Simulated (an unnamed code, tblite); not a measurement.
Bond stretch in V(O)(OEt)3, SMILES CC[O][V](=[O])([O]CC)[O]CC. The V1–O26 bond (V1 also carries O, O, O; O26 carries nothing else) is pulled apart rigidly from the PBE0/def2-SVP optimised geometry.

Computed with: GFN2-xTB, 300 K electronic temperature (tblite); UKS-PBE0 = unnamed code with unrestricted PBE0/def2-SVP.

Energies relative to the lowest point of each curve near equilibrium, in kJ/mol; the last columns give the difference from UKS-PBE0:

| R / Å | GFN2-xTB | UKS-PBE0 | GFN2-xTB − UKS-PBE0 |
|---|---|---|---|
| 1.28 | 235.9 | 346.5 | -110.6 |
| 1.35 | 95.7 | 168.7 | -73.0 |
| 1.46 | 8.1 | 29.1 | -21.0 |
| 1.51 | 0.0 | 5.7 | -5.7 |
| 1.55 | 2.3 | 0.0 | 2.3 |
| 1.60 | 12.9 | 5.7 | 7.2 |
| 1.65 | 29.6 | 22.3 | 7.2 |
| 1.74 | 68.8 | 71.4 | -2.5 |
| 1.89 | 145.7 | 181.6 | -35.9 |
| 2.05 | 229.4 | 282.8 | -53.5 |
| 2.29 | 345.5 | 387.8 | -42.2 |
| 2.57 | 461.7 | 486.2 | -24.6 |
| 2.85 | 558.3 | 556.8 | 1.5 |
| 3.28 | 668.1 | 618.7 | 49.4 |
| 3.84 | — | 654.9 | — |
| 4.56 | — | 665.7 | — |

GFN2-xTB is furthest from UKS-PBE0 at 1.28 (-110.6 kJ/mol, below); its mean absolute difference over the points is 31.2 kJ/mol.

A dash means that the run gave no value there, or that the column was ended at a point which the program doubted or which failed a test of continuity chosen for this set; such a test can also cut sound points.

The unrestricted determinant behind UKS-PBE0 is spin-contaminated at 1.89 to 4.56 Å (<S²> up to 2.0, against 0.00 for a pure singlet).
